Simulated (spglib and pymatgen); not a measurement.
Consider the following.

```
CELL_PARAMETERS angstrom
      6.55981     0.00000     0.00000
      0.00000     7.35823     0.00000
     -1.79775     0.00000     5.37567
ATOMIC_POSITIONS crystal
  K  0.00000 0.37954 0.75000
  K  0.00000 0.62046 0.25000
  K  0.50000 0.39089 0.25000
  K  0.50000 0.60911 0.75000
  K  0.00000 0.10738 0.25000
  K  0.00000 0.89262 0.75000
  Sb 0.50000 0.11346 0.75000
  Sb 0.50000 0.88654 0.25000
  O  0.66773 0.91254 0.99342
  O  0.33227 0.08746 0.00658
  O  0.33227 0.91254 0.50658
  O  0.66773 0.08746 0.49342
  O  0.29197 0.29608 0.56970
  O  0.70803 0.70392 0.43030
  O  0.70803 0.29608 0.93030
  O  0.29197 0.70392 0.06970
```

Q: Determine the space group and list the independent atoms.

A: Monoclinic, point group 2/m, Pearson symbol mP16; the primitive cell holds 16 atoms. Sites, in one of the equivalent choices of origin:

Space group P2/c (No. 13); a = 6.560 Å, b = 7.358 Å, c = 5.668 Å, α = γ = 90.00°, β = 108.49°

```csv
atom,site,symmetry,x,y,z
K,2e,2,0.0000,0.6205,0.2500
K,2f,2,0.5000,0.3909,0.2500
K,2e,2,0.0000,0.1074,0.2500
Sb,2f,2,0.5000,0.1135,0.7500
O,4g,1,0.3323,0.0875,0.0066
O,4g,1,0.2920,0.7039,0.0697
```

The structure is the DFT-relaxed one (GGA, GGA+U or r2SCAN) of Materials Project entry mp-10543. Analysis: spglib and pymatgen, 0.01 Å.
